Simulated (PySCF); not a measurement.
Gas-phase reaction: GeH4 + HCl + 4 NH2 = GeHCl + 4 NH3

Computed with PySCF (xtb for GFN2) and rigid-rotor harmonic-oscillator thermochemistry at 1 bar. † marks an energy on the PBE0/def2-TZVP geometry and frequencies; other levels use their own. Open shells (unrestricted): NH2 (multiplicity 2); the rest are closed-shell singlets. GFN2 has no spin-polarisation term. Ge: all electrons, no relativistic terms. GeHCl: computed as isolated molecules; such fragments, hydroxides, amides, oligomers or adducts are transient or little studied in the gas.

| level | ΔH°(298 K), kJ |
|---|---|
| BLYP/def2-TZVP† | … |
| GFN2-xTB | … |
| PBE/def2-SVP | -859 |
| PBE/def2-TZVP† | -868 |
| LDA/def2-TZVP† | -1021 |

Problem. Some entries are withheld; supply them.

Solution. 
- BLYP/def2-TZVP†, ΔH°(298 K), kJ: -836
- GFN2-xTB, ΔH°(298 K), kJ: -1272
